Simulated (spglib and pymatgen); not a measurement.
K₂NdBr₅: a form to analyse

Space group Pnma (No. 62); a = 13.4064 Å, b = 9.1727 Å, c = 8.4756 Å, α = 90.00°, β = 90.00°, γ = 90.00°

```csv
atom,site,symmetry,x,y,z
K,8d,1,0.1723,0.0039,0.9477
Nd,4c,.m.,0.0061,0.2500,0.4211
Br,4c,.m.,0.1812,0.2500,0.6292
Br,8d,1,0.0783,0.5448,0.3326
Br,4c,.m.,0.0076,0.2500,0.0712
Br,4c,.m.,0.2931,0.2500,0.1649
```

Treat the ions as point charges K +1, Nd +3, Br -1: what are the Madelung potentials and the lattice sum per formula unit?

Ewald energy -58.86 eV per K2NdBr5 (-5679 kJ/mol). Potentials: K (8d) -8.59 V, Nd (4c) -19.72 V, Br (4c at 0.181, 0.250, 0.629) 7.76 V, Br (8d) 8.97 V, Br (4c at 0.008, 0.250, 0.071) 7.43 V, Br (4c at 0.293, 0.250, 0.165) 8.27 V (zero of potential: the cell average). This is the point-charge term alone, without repulsion, polarisation or covalency.

Coordinates from mp-1211863 of the Materials Project (computed, not measured). Analysis: spglib and pymatgen, 0.01 Å.
